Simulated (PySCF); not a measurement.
Gas-phase reaction: NH + SiF4 + 2 H ⇌ SiF4.NH3

Computed with PySCF (xtb for GFN2) and rigid-rotor harmonic-oscillator thermochemistry at 1 bar. † marks an energy on the PBE0/def2-TZVP geometry and frequencies; other levels use their own. CCSD(T) freezes the core. 6-31G* has spherical d functions here. Open shells (unrestricted): NH (multiplicity 3), H (multiplicity 2); the rest are closed-shell singlets. GFN2 has no spin-polarisation term. B3LYP is the form with VWN-RPA correlation. Adducts (SiF4.NH3) have no counterpoise correction, and HF, PBE, BLYP, B3LYP and PBE0 lack dispersion. SiF4.NH3: computed as isolated molecules; such fragments, hydroxides, amides, oligomers or adducts are transient or little studied in the gas. CCSD(T) isn't extrapolated to the basis-set limit. The harmonic model lacks anharmonicity and excited electronic states, which grow with temperature; levels with a mode under 35 cm⁻¹ are left out. Internal rotation in SiF4.NH3 is treated as a harmonic vibration of one conformer, which makes the entropy rough.

ΔH° and ΔS° at 298 K: B3LYP/6-31G* -847 kJ, -353 J/K; CCSD(T)/def2-SVP† -836 kJ, -354 J/K; GFN2-xTB -1129 kJ, -342 J/K.

Question: With the heat capacities included, give log10 K (1 bar) at 600, 800, 1800, 2000, 2500 K from B3LYP/6-31G*, CCSD(T)/def2-SVP†, GFN2-xTB.

Answer: 
```csv
T (K),B3LYP/6-31G*,CCSD(T)/def2-SVP†,GFN2-xTB
600,55.1,54.0,80.2
800,36.5,35.6,55.5
1800,5.4,5.0,14.3
2000,2.9,2.5,11.0
2500,-1.6,-1.8,5.1
```
